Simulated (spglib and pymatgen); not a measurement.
## Pm₃Nd in P6₃/mmc

Space group P6₃/mmc (No. 194); a = 7.4716 Å, b = 7.4716 Å, c = 5.8466 Å, α = 90.00°, β = 90.00°, γ = 120.00°

| atom | site | symmetry | x | y | z |
|---|---|---|---|---|---|
| Pm | 6h | mm2 | 0.1666 | 0.3332 | 0.2500 |
| Nd | 2d | -6m2 | 0.6667 | 0.3333 | 0.2500 |

**Question.** List all atoms of the conventional cell.

**Answer.** 8 atoms, in fractional coordinates:

| atom | x | y | z |
|---|---|---|---|
| Pm | 0.1667 | 0.3333 | 0.2500 |
| Pm | 0.1667 | 0.8333 | 0.2500 |
| Pm | 0.3333 | 0.1667 | 0.7500 |
| Pm | 0.6667 | 0.8333 | 0.2500 |
| Pm | 0.8333 | 0.1667 | 0.7500 |
| Pm | 0.8333 | 0.6667 | 0.7500 |
| Nd | 0.3333 | 0.6667 | 0.7500 |
| Nd | 0.6667 | 0.3333 | 0.2500 |

Structure: Materials Project mp-1186527, relaxed with DFT. Analysis: spglib and pymatgen, 0.01 Å.
